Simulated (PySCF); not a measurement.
Gas-phase reaction: C2H5OH = CH3OCH3

Computed with PySCF (xtb for GFN2) and rigid-rotor harmonic-oscillator thermochemistry at 1 bar. The comparison is the NASA 1993 polynomial table, which mixes measured and estimated data. † marks an energy on the PBE0/def2-TZVP geometry and frequencies; other levels use their own. CCSD(T) freezes the core. 6-31G* has spherical d functions here. All species are closed-shell singlets. B3LYP is the form with VWN-RPA correlation. CCSD(T) isn't extrapolated to the basis-set limit.

```csv
level,"ΔH°(298 K), kJ"
table,50.8
B3LYP/6-31G*,23.6
BLYP/def2-TZVP†,38.5
CCSD(T)/def2-SVP†,43.5
GFN2-xTB,13.4
HF/6-31G*,…
HF/def2-TZVP†,…
PBE/def2-SVP,38.2
PBE/def2-TZVP†,…
PBE0/def2-SVP†,42.9
ωB97X-V/def2-TZVP†,…
```

**Question.** Complete the blanks.

**Answer.** 
- HF/6-31G*, ΔH°(298 K), kJ: 28.4
- HF/def2-TZVP†, ΔH°(298 K), kJ: 39.1
- PBE/def2-TZVP†, ΔH°(298 K), kJ: 44.0
- ωB97X-V/def2-TZVP†, ΔH°(298 K), kJ: 43.0
